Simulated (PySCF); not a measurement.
Gas-phase reaction: 2 GeH3Cl + 5 GeH2 ⇌ GeCl2 + 2 Ge3H8

Energies from PySCF, thermal terms from the rigid-rotor harmonic-oscillator model, ideal gas at 1 bar. † marks an energy on the PBE0/def2-TZVP geometry and frequencies; other levels use their own. MP2 and CCSD(T) freeze the core. 6-31G* has spherical d functions here. All species are closed-shell singlets. B3LYP is the form with VWN-RPA correlation. Ge: all electrons, no relativistic terms. GeH2: computed as isolated molecules; such fragments, hydroxides, amides, oligomers or adducts are transient or little studied in the gas. MP2 isn't extrapolated to the basis-set limit; its ΔH°(298 K) is -919.4 kJ in def2-SVP and -974.0 kJ in def2-TZVPP. CCSD(T) isn't extrapolated to the basis-set limit. The harmonic model lacks anharmonicity and excited electronic states, which grow with temperature; levels with a mode under 35 cm⁻¹ are left out. Internal rotation in Ge3H8 is treated as a harmonic vibration of one conformer, which makes the entropy rough.

ΔH° and ΔS° at 298 K: B3LYP/def2-TZVP† -799 kJ, -561 J/K; CCSD(T)/def2-SVP† -841 kJ, -561 J/K; HF/6-31G* -736 kJ, -569 J/K; M06-2X/def2-TZVP† -839 kJ, -561 J/K; MP2/def2-TZVPP† -974 kJ, -561 J/K; PBE/def2-SVP -906 kJ, -556 J/K.

With the heat capacities included, give log10 K (1 bar) at 500, 800, 1000, 2000, 2500 K from B3LYP/def2-TZVP†, CCSD(T)/def2-SVP†, HF/6-31G*, M06-2X/def2-TZVP†, MP2/def2-TZVPP†, PBE/def2-SVP.


| T (K) | B3LYP/def2-TZVP† | CCSD(T)/def2-SVP† | HF/6-31G* | M06-2X/def2-TZVP† | MP2/def2-TZVPP† | PBE/def2-SVP |
|---|---|---|---|---|---|---|
| 500 | 54.3 | 58.7 | 47.3 | 58.6 | 72.6 | 65.8 |
| 800 | 23.5 | 26.3 | 19.0 | 26.2 | 35.0 | 30.8 |
| 1000 | 13.5 | 15.7 | 9.7 | 15.6 | 22.6 | 19.3 |
| 2000 | -6.0 | -4.9 | -8.1 | -4.9 | -1.4 | -2.8 |
| 2500 | -9.6 | -8.7 | -11.4 | -8.7 | -5.9 | -7.0 |
